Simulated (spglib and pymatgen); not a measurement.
# LuHg in Pm-3m

Space group Pm-3m (No. 221); a = b = c = 3.610 Å, α = β = γ = 90.00°

| atom | site | symmetry | x | y | z |
|---|---|---|---|---|---|
| Lu | 1b | m-3m | 0.5000 | 0.5000 | 0.5000 |
| Hg | 1a | m-3m | 0.0000 | 0.0000 | 0.0000 |

The cell is strained by +2 % along [001]; perpendicular directions and fractional coordinates are kept.

Q: What space group results, and how do the sites split?

A: Tetragonal, point group 4/mmm (order 16, from 48), Pearson symbol tP2. (No energy is implied.) Sites in one of the equivalent settings:

Space group P4/mmm (No. 123); a = b = 3.610 Å, c = 3.682 Å, α = β = γ = 90.00°

```
atom  site  symmetry       x       y       z
----  ----  --------  ------  ------  ------
Lu      1d     4/mmm  0.5000  0.5000  0.5000
Hg      1a     4/mmm  0.0000  0.0000  0.0000
```

The structure is the DFT-relaxed one (GGA, GGA+U or r2SCAN) of Materials Project entry mp-2522. By spglib and pymatgen, symprec 0.01 Å.
